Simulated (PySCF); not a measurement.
C₄H₅ClSi, SMILES C(C=C)#C[SiH2]Cl. Atoms are numbered in the order given.

```xyz
11

C     -3.4783    -0.9346     1.0639
C     -2.6342    -1.4948     0.1757
C     -1.3370    -1.0047    -0.1132
C     -0.2081    -0.6008    -0.3824
Si     1.4587     0.0080    -0.7703
Cl     1.8898     1.6784     0.3819
H     -3.1991    -0.0410     1.6291
H     -4.4673    -1.3653     1.2390
H     -2.9435    -2.3924    -0.3768
H      2.4689    -1.0385    -0.4619
H      1.5380     0.4020    -2.2017
```

Geometry: r2SCAN-D4/def2-SVP. The geometry has at least one imaginary mode, so it is a saddle point at that level. This is a generated structure with no PubChem entry under its InChIKey; it may be hypothetical.

The numbers are results of PySCF with PBE0/pcSseg-1, not measurements.

GIAO shieldings, no solvent; atoms listed in one row are averaged. δ = σ(ref) − σ: ¹³C against TMS (σ = 186.3 ppm); ²⁹Si against TMS (σ = 352.7 ppm); ³⁵Cl against HCl (σ = 945.9 ppm); ¹H against TMS (σ = 31.56 ppm), references at their B3LYP-D3(BJ)/def2-TZVP geometries, non-relativistic (without spin–orbit terms, shifts of atoms bonded to Cl or Br come out too high).

Computed chemical shifts:
```tsv
nucleus	atoms	count	δ (ppm)
¹³C	C1	1	145.4
¹³C	C2	1	126.7
¹³C	C3	1	118.2
¹³C	C4	1	99.1
²⁹Si	Si5	1	-41.1
³⁵Cl	Cl6	1	-30.7
¹H	H7	1	6.61
¹H	H8	1	6.40
¹H	H9	1	6.35
¹H	H10, H11	2	5.56
```
